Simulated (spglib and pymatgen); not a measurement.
# KYP2O7: a form to analyse

```yaml
crystal:
  lattice:
    - [2.86338, -4.59415, 0.00000]
    - [2.86338, 4.59415, 0.00000]
    - [0.00000, 0.00000, 12.13710]
  atoms:
    - { symbol: K, position: [0.69603, 0.30397, 0.25000] }
    - { symbol: K, position: [0.30397, 0.69603, 0.75000] }
    - { symbol: Y, position: [0.00000, 0.00000, 0.00000] }
    - { symbol: Y, position: [0.00000, 0.00000, 0.50000] }
    - { symbol: P, position: [0.35691, 0.64309, 0.37083] }
    - { symbol: P, position: [0.64309, 0.35691, 0.62917] }
    - { symbol: P, position: [0.64309, 0.35691, 0.87083] }
    - { symbol: P, position: [0.35691, 0.64309, 0.12917] }
    - { symbol: O, position: [0.33234, 0.22866, 0.62433] }
    - { symbol: O, position: [0.66766, 0.77134, 0.37567] }
    - { symbol: O, position: [0.66766, 0.77134, 0.12433] }
    - { symbol: O, position: [0.33234, 0.22866, 0.87567] }
    - { symbol: O, position: [0.22866, 0.33234, 0.37567] }
    - { symbol: O, position: [0.77134, 0.66766, 0.62433] }
    - { symbol: O, position: [0.77134, 0.66766, 0.87567] }
    - { symbol: O, position: [0.22866, 0.33234, 0.12433] }
    - { symbol: O, position: [0.76982, 0.23018, 0.55141] }
    - { symbol: O, position: [0.23018, 0.76982, 0.44859] }
    - { symbol: O, position: [0.23018, 0.76982, 0.05141] }
    - { symbol: O, position: [0.76982, 0.23018, 0.94859] }
    - { symbol: O, position: [0.71971, 0.28029, 0.75000] }
    - { symbol: O, position: [0.28029, 0.71971, 0.25000] }
```

Compute the reciprocal basis b1, b2, b3 (a_i·b_j = 2π δ_ij).

rows in 1/Å:
```
 1.0972  -0.6838   0.0000
 1.0972   0.6838   0.0000
 0.0000   0.0000   0.5177
```

Zone volume 0.7768 Å⁻³.

Reduce the Γ-centred 5×5×2 Monkhorst–Pack mesh by symmetry and time reversal: how many points are left?

18 of 50.

Structure: Materials Project mp-561141, relaxed with DFT. (spglib and pymatgen; tolerance 0.01 Å.)
